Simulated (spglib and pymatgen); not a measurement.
This cell was written in a non-standard basis with a shifted origin.

```
SbAsPd
1.0
   -3.03385   -10.24955     1.99708
    6.26611     5.12605    -3.64556
    5.29358     2.67881     2.05361
As Pd Sb
4 4 4
Direct
  0.99145   0.21715   0.26662
  0.23769   0.96339   0.51286
  0.49145   0.97091   0.25910
  0.73769   0.71715   0.01286
  0.12347   0.71715   0.01286
  0.60567   0.21715   0.49506
  0.62347   0.73495   0.51286
  0.10567   0.19935   0.03066
  0.49496   0.71715   0.01286
  0.23418   0.21715   0.75208
  0.73418   0.45637   0.77364
  0.99496   0.47793   0.51286
```

### Question
What is the symmetry of this crystal? Give space group, standard cell and sites.

### Answer
Cubic, point group 23, Pearson symbol cP12; the primitive cell holds 12 atoms. Sites, in one of the equivalent choices of origin:

Space group P2₁3 (No. 198); a = b = c = 6.2782 Å, α = β = γ = 90.00°

```
atom  site  symmetry       x       y       z
----  ----  --------  ------  ------  ------
Sb      4a       .3.  0.3804  0.3804  0.3804
As      4a       .3.  0.6231  0.6231  0.6231
Pd      4a       .3.  0.0089  0.0089  0.0089
```

The structure is the DFT-relaxed one (GGA, GGA+U or r2SCAN) of Materials Project entry mp-1219446. (spglib and pymatgen; tolerance 0.01 Å.)
